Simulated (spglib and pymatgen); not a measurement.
Space group P2₁/c (No. 14); a = 8.869 Å, b = 8.805 Å, c = 12.894 Å, α = γ = 90.00°, β = 112.63°

| atom | site | symmetry | x | y | z |
|---|---|---|---|---|---|
| Ba | 4e | 1 | 0.5604 | 0.1222 | 0.3339 |
| Ba | 4e | 1 | 0.0305 | 0.6534 | 0.3461 |
| Fe | 2b | -1 | 0.5000 | 0.5000 | 0.5000 |
| Fe | 4e | 1 | 0.2775 | 0.2896 | 0.4730 |
| Se | 4e | 1 | 0.1766 | 0.0223 | 0.4121 |
| Se | 4e | 1 | 0.0244 | 0.7228 | 0.0917 |
| Se | 4e | 1 | 0.5622 | 0.2773 | 0.0870 |
| Se | 4e | 1 | 0.2834 | 0.3929 | 0.3024 |
| Se | 4e | 1 | 0.2745 | 0.9907 | 0.0906 |

Do the factor-group analysis of the Γ-point phonons.

Point group 2/m, 34 atoms in the primitive cell, 102 modes. Γ = 24Ag + 24Bg + 27Au + 27Bu. Acoustic: Au + 2Bu. IR active: 26Au + 25Bu. Raman active: 24Ag + 24Bg. Silent: none. (Labels as in phonopy's character tables, standard setting.)

The structure is the DFT-relaxed one (GGA, GGA+U or r2SCAN) of Materials Project entry mp-1195255. By spglib and pymatgen, symprec 0.01 Å.
